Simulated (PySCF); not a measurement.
Computed properties of Mg4, SMILES [Mg]12[Mg]3[Mg]1[Mg]23

Mg4, SMILES [Mg]12[Mg]3[Mg]1[Mg]23 (connectivity only; charge and spin as stated), neutral, multiplicity 1. Geometry: PBE0-D3(BJ)/def2-TZVP. Other conformers were not sampled. All values are computed for the isolated molecule unless a solvent is named; none is compared with measurement here.

**Structure.** The optimised structure has Td symmetry. All 6 harmonic modes at PBE0-D3(BJ)/def2-TZVP (PySCF) are real, so it is a minimum. With heavy atoms numbered as in [Mg:1]12[Mg:2]3[Mg:3]1[Mg:4]23, the shortest bond between them is Mg1–Mg2 at 3.083 Å and the longest Mg3–Mg4 at 3.083 Å.

**Vibrations.** The strongest infrared lines (harmonic, unscaled, degenerate partners summed) lie at 174 cm⁻¹ (3 km/mol, Mg 100 %). The softest mode is at 150 cm⁻¹ and the zero-point energy is 1.4 kcal/mol.

**Electronic structure.** HF/def2-TZVPD (PySCF) places the frontier levels at -6.12 and 0.01 eV, a gap of 6.13 eV, and gives a dipole moment of 0.00 D and a mean polarisability of 322.2 bohr³. PBE/def2-TZVPD (PySCF) at the same geometry gives -4.47 and -2.47 eV, so its gap is 4.13 eV narrower. An orbital gap is neither the optical nor the fundamental gap.

**Excitations.** TDA-ωB97X/def2-SVPD (PySCF) has S1 at 2.43 eV (510 nm, f = 0.337, bright); the most intense of the 10 singlets computed lies at 2.43 eV (f = 0.34). Strengths of degenerate partners are summed. T1 (TDA) is at 1.81 eV, 0.62 eV under S1. TDA-PBE/def2-SVPD (PySCF) puts S1 at 2.18 eV.
